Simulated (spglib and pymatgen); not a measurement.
Data:

```yaml
crystal:
  lattice:
    - [1.88566, -2.66629, 0.00000]
    - [1.88566, 2.66629, 0.00000]
    - [0.00000, 0.00000, 11.37948]
  atoms:
    - { symbol: In, position: [0.50000, 0.50000, 0.50000] }
    - { symbol: Hg, position: [0.00000, 0.00000, 0.00000] }
    - { symbol: Hg, position: [0.00000, 0.50000, 0.74922] }
    - { symbol: Hg, position: [0.50000, 0.00000, 0.25078] }
```

What is the symmetry of this crystal? Give space group, standard cell and sites.

Orthorhombic, point group 222, Pearson symbol oS8; the primitive cell holds 4 atoms. Sites, in one of the equivalent choices of origin:

Space group C222 (No. 21); a = 3.771 Å, b = 5.333 Å, c = 11.379 Å, α = 90.00°, β = 90.00°, γ = 90.00°

| atom | site | symmetry | x | y | z |
|---|---|---|---|---|---|
| In | 2c | 222 | 0.0000 | 0.5000 | 0.5000 |
| Hg | 2a | 222 | 0.0000 | 0.0000 | 0.0000 |
| Hg | 4k | ..2 | 0.2500 | 0.2500 | 0.7492 |

The structure is the DFT-relaxed one (GGA, GGA+U or r2SCAN) of Materials Project entry mp-1223650. (spglib and pymatgen; tolerance 0.01 Å.)
